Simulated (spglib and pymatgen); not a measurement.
Space group Pnma (No. 62); a = 6.3733 Å, b = 3.7577 Å, c = 7.1615 Å, α = β = γ = 90.00°

```tsv
atom	site	symmetry	x	y	z
Nb	4c	.m.	0.0304	0.2500	0.8338
P	4c	.m.	0.2660	0.2500	0.1254
Rh	4c	.m.	0.1477	0.2500	0.4385
```

Problem. Decompose the zone-centre vibrations into irreducible representations and say which are IR or Raman active.

Solution. Point group mmm, 12 atoms in the primitive cell, 36 modes. Γ = 6Ag + 3B1g + 6B2g + 3B3g + 3Au + 6B1u + 3B2u + 6B3u. Acoustic: B1u + B2u + B3u. IR active: 5B1u + 2B2u + 5B3u. Raman active: 6Ag + 3B1g + 6B2g + 3B3g. Silent: 3Au. (Labels as in phonopy's character tables, standard setting.)

Coordinates from mp-1101948 of the Materials Project (computed, not measured). Analysis: spglib and pymatgen, 0.01 Å.
